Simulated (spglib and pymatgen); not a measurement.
```yaml
crystal:
  lattice:
    - [-2.33290, 2.33290, 9.16701]
    - [2.33290, -2.33290, 9.16701]
    - [2.33290, 2.33290, -9.16701]
  atoms:
    - { symbol: Pr, position: [0.00000, 0.50000, 0.50000] }
    - { symbol: Pr, position: [0.50000, 0.00000, 0.50000] }
    - { symbol: Pr, position: [0.68002, 0.68002, 0.00000] }
    - { symbol: Pr, position: [0.31998, 0.31998, 0.00000] }
    - { symbol: Bi, position: [0.86204, 0.86204, 0.00000] }
    - { symbol: Bi, position: [0.13796, 0.13796, 0.00000] }
```

Problem. Reduce this cell to its standard setting and name the space group.

Solution. Tetragonal, point group 4/mmm, Pearson symbol tI12; the primitive cell holds 6 atoms. Sites, in one of the equivalent choices of origin:

Space group I4/mmm (No. 139); a = 4.666 Å, b = 4.666 Å, c = 18.334 Å, α = 90.00°, β = 90.00°, γ = 90.00°

| atom | site | symmetry | x | y | z |
|---|---|---|---|---|---|
| Pr | 4c | mmm. | 0.0000 | 0.5000 | 0.0000 |
| Pr | 4e | 4mm | 0.0000 | 0.0000 | 0.3200 |
| Bi | 4e | 4mm | 0.0000 | 0.0000 | 0.1380 |

Coordinates from mp-1077777 of the Materials Project (computed, not measured). Analysis: spglib and pymatgen, 0.01 Å.
